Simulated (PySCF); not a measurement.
A series of substituents X on one scaffold: ethyl-X. Isolated molecules, 0 K electronic values unless said otherwise. One relaxed conformer stands for each flexible species; it need not be the lowest. Strings in code marks are SMILES.

The brightest of the four lowest singlets (TDA) from two functionals at the same geometries (B3LYP-D3(BJ)/def2-TZVP), both in PySCF: PBE-D3(BJ)/def2-TZVP and B3LYP-D3(BJ)/def2-TZVP. B3LYP has the VWN-RPA correlation part, as in Gaussian. Excitations are Tamm–Dancoff values on a coarser integration grid. The basis has no diffuse functions, so Rydberg states are missing or too high.

```csv
species,PBE-D3(BJ)/def2-TZVP (eV),B3LYP-D3(BJ)/def2-TZVP (eV)
X = H,9.97,10.49
X = carboxy,6.75,7.51
X = difluoromethyl (`C(C)C(F)F` (C–C–C–F torsion 179°)),9.07,9.81
```

Over these rows, drawn at random from the members with no instability flagged (it was tested for open shells, ions and some series alone), PBE minus B3LYP-D3(BJ): mean -0.68 eV, from -0.76 eV to -0.53 eV.
